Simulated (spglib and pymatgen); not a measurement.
The cell below is in an arbitrary setting: basis, origin, orientation and order of atoms are not standard.

```
CELL_PARAMETERS angstrom
      8.10390     1.55890     0.14665
      0.93315     0.86076    -8.15556
      5.32659     5.91644     2.17902
ATOMIC_POSITIONS crystal
  Hf 0.15171 0.53959 0.32072
  Hf 0.01010 0.38721 0.02673
  Hf 0.48753 0.74560 0.34329
  Hf 0.98753 0.74560 0.84329
  Hf 0.96496 0.95161 0.50747
  Hf 0.30409 0.95161 0.88512
  Hf 0.52936 0.53959 0.65985
  Hf 0.82335 0.38721 0.80146
  Hf 0.44570 0.10399 0.17911
  Hf 0.67097 0.10399 0.36586
  Mn 0.98753 0.24560 0.34329
  Sb 0.48753 0.24560 0.84329
  Sb 0.90165 0.74560 0.25741
  Sb 0.40165 0.41736 0.42917
  Sb 0.07341 0.07384 0.75741
  Sb 0.57341 0.74560 0.92917
```

Q: What is the symmetry of this crystal? Give space group, standard cell and sites.

A: Tetragonal, point group 422, Pearson symbol tI32; the primitive cell holds 16 atoms. Sites, in one of the equivalent choices of origin:

Space group I422 (No. 97); a = b = 10.992 Å, c = 5.553 Å, α = β = γ = 90.00°

```
atom  site  symmetry       x       y       z
----  ----  --------  ------  ------  ------
Hf     16k         1  0.2178  0.0762  0.2596
Hf      4c      222.  0.0000  0.5000  0.0000
Mn      2b       422  0.0000  0.0000  0.5000
Sb      8j       ..2  0.1641  0.3359  0.2500
Sb      2a       422  0.0000  0.0000  0.0000
```

The structure is the DFT-relaxed one (GGA, GGA+U or r2SCAN) of Materials Project entry mp-1224484. By spglib and pymatgen, symprec 0.01 Å.
